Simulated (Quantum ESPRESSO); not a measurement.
Input and output of a self-consistent single point for TiC (I4mm, 2 atoms in the cell) (Quantum ESPRESSO).

Level of theory: PBE, PseudoDojo standard norm-conserving (PBE) pseudopotentials (plane waves; Quantum ESPRESSO).

```
CELL_PARAMETERS angstrom
      1.52629    -1.52629     2.15850
      1.52629     1.52629     2.15850
     -1.52629    -1.52629     2.15850
ATOMIC_POSITIONS crystal
  Ti 0.02316 0.98842 0.98842
  C  0.00000 0.50000 0.50000
```

Reference input (self-consistent single point, DFT, PBE, plane waves, PseudoDojo standard norm-conserving (PBE) pseudopotentials): ecutwfc = 85 Ry; occupations = smearing; smearing = fd; degauss = 0.0073499 Ry; potentials = {Ti: Ti.upf, C: C.upf}; K_POINTS = automatic 9 9 9 0 0 0; conv_thr = 1e-10 Ry; mixing_beta = 0.3. This run's input differs from it in these lines:

```diff
@@ -17,3 +17,3 @@
    smearing = 'fd',
-   degauss = 0.0073499,
+   degauss = 0.0036749,
 /
@@ -30,3 +30,3 @@
 K_POINTS {automatic}
-9 9 9  0 0 0
+10 10 10  0 0 0
```

Output, abridged:

```
     Self-consistent Calculation

     iteration #  1     ecut=    85.00 Ry     beta= 0.30

     total energy              =    -130.70011368 Ry
     estimated scf accuracy    <       0.79763387 Ry

     iteration #  2     ecut=    85.00 Ry     beta= 0.30

     total energy              =    -130.87058986 Ry
     estimated scf accuracy    <       0.02441933 Ry

     iteration #  3     ecut=    85.00 Ry     beta= 0.30

     total energy              =    -130.87783690 Ry
     estimated scf accuracy    <       0.00702595 Ry

   [... 10 blocks of this kind left out ...]

     iteration # 14     ecut=    85.00 Ry     beta= 0.30

     total energy              =    -130.88078249 Ry
     estimated scf accuracy    <          1.3E-10 Ry

     iteration # 15     ecut=    85.00 Ry     beta= 0.30
     End of self-consistent calculation

     Number of k-points >= 100: set verbosity='high' to print the bands.

     the Fermi energy is    14.9572 ev

!    total energy              =    -130.88078249 Ry
     estimated scf accuracy    <          1.9E-11 Ry
     smearing contrib. (-TS)   =      -0.00018568 Ry
     internal energy E=F+TS    =    -130.88059680 Ry

     convergence has been achieved in  15 iterations

     Forces acting on atoms (cartesian axes, Ry/au):

     atom    1 type  1   force =    -0.01317986    0.01317986    0.00000000
     atom    2 type  2   force =     0.01317986   -0.01317986    0.00000000

     Total force =     0.026360     Total SCF correction =     0.000001

          total   stress  (Ry/bohr**3)                   (kbar)     P=       32.09
   0.00022590  -0.00002325  -0.00000000           33.23       -3.42       -0.00
  -0.00002325   0.00022590  -0.00000000           -3.42       33.23       -0.00
   0.00000000  -0.00000000   0.00020265            0.00       -0.00       29.81

   JOB DONE.
```

The run converged in 15 iterations. Against the reference run the free energy rises by 1.5 meV/atom, the pressure moves little (3.22 to 3.21 GPa) and the largest force hardly changes (0.480 to 0.479 eV/Å).

The starting cell has typed, rounded lattice constants, without a prior relaxation at this level. Its lattice was rescaled by up to half a per cent. One atom was moved a little off its site on purpose. Spin polarisation is off. With a pressure of about 3 GPa the cell is away from its equilibrium volume at this level.

Cost on one core of a shared machine: roughly 50 s.
